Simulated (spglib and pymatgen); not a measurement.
# Ba₅Al₂Ge₇ structure problem

```yaml
crystal:
  lattice:
    - [4.36145, -5.21267, 0.00000]
    - [4.36145, 5.21267, 0.00000]
    - [-4.34824, 0.00000, 18.09447]
  atoms:
    - { symbol: Ba, position: [0.24870, 0.75130, 0.00000] }
    - { symbol: Ba, position: [0.75130, 0.24870, 0.00000] }
    - { symbol: Ba, position: [0.87550, 0.43030, 0.78940] }
    - { symbol: Ba, position: [0.12450, 0.56970, 0.21060] }
    - { symbol: Ba, position: [0.56970, 0.12450, 0.21060] }
    - { symbol: Ba, position: [0.43030, 0.87550, 0.78940] }
    - { symbol: Ba, position: [0.70950, 0.29050, 0.50000] }
    - { symbol: Ba, position: [0.29050, 0.70950, 0.50000] }
    - { symbol: Ba, position: [0.23950, 0.23950, 0.64390] }
    - { symbol: Ba, position: [0.76050, 0.76050, 0.35610] }
    - { symbol: Al, position: [0.77560, 0.77560, 0.07160] }
    - { symbol: Al, position: [0.22440, 0.22440, 0.92840] }
    - { symbol: Al, position: [0.07700, 0.07700, 0.26690] }
    - { symbol: Al, position: [0.92300, 0.92300, 0.73310] }
    - { symbol: Ge, position: [0.64130, 0.64130, 0.64420] }
    - { symbol: Ge, position: [0.35870, 0.35870, 0.35580] }
    - { symbol: Ge, position: [0.70510, 0.70510, 0.93370] }
    - { symbol: Ge, position: [0.29490, 0.29490, 0.06630] }
    - { symbol: Ge, position: [0.05950, 0.05950, 0.13230] }
    - { symbol: Ge, position: [0.94050, 0.94050, 0.86770] }
    - { symbol: Ge, position: [0.58490, 0.58490, 0.15190] }
    - { symbol: Ge, position: [0.41510, 0.41510, 0.84810] }
    - { symbol: Ge, position: [0.18070, 0.18070, 0.45240] }
    - { symbol: Ge, position: [0.81930, 0.81930, 0.54760] }
    - { symbol: Ge, position: [0.66680, 0.03700, 0.64240] }
    - { symbol: Ge, position: [0.33320, 0.96300, 0.35760] }
    - { symbol: Ge, position: [0.96300, 0.33320, 0.35760] }
    - { symbol: Ge, position: [0.03700, 0.66680, 0.64240] }
```

Q: Give it as an XYZ file.

A: 
```xyz
28
Lattice="4.3614 -5.2127 0.0000 4.3614 5.2127 0.0000 -4.3482 0.0000 18.0945" Properties=species:S:1:pos:R:3 pbc="T T T"
Ba     4.3614     2.6199     0.0000
Ba     4.3614    -2.6199     0.0000
Ba     2.2627    -2.3207    14.2838
Ba     2.1120     2.3207     3.8107
Ba     2.1120    -2.3207     3.8107
Ba     2.2627     2.3207    14.2838
Ba     2.1873    -2.1841     9.0472
Ba     2.1873     2.1841     9.0472
Ba    -0.7107     0.0000    11.6510
Ba     5.0854     0.0000     6.4434
Al     6.4541     0.0000     1.2956
Al    -2.0795     0.0000    16.7989
Al    -0.4889     0.0000     4.8294
Al     4.8635     0.0000    13.2651
Ge     2.7929     0.0000    11.6565
Ge     1.5818     0.0000     6.4380
Ge     2.0906     0.0000    16.8948
Ge     2.2841     0.0000     1.1997
Ge    -0.0563     0.0000     2.3939
Ge     4.4309     0.0000    15.7006
Ge     4.4415     0.0000     2.7486
Ge    -0.0669     0.0000    15.3459
Ge    -0.3909     0.0000     8.1859
Ge     4.7656     0.0000     9.9085
Ge     0.2763    -3.2829    11.6239
Ge     4.0984     3.2829     6.4706
Ge     4.0984    -3.2829     6.4706
Ge     0.2763     3.2829    11.6239
```

Coordinates from mp-570390 of the Materials Project (computed, not measured). Worked out with spglib and pymatgen to 0.01 Å.
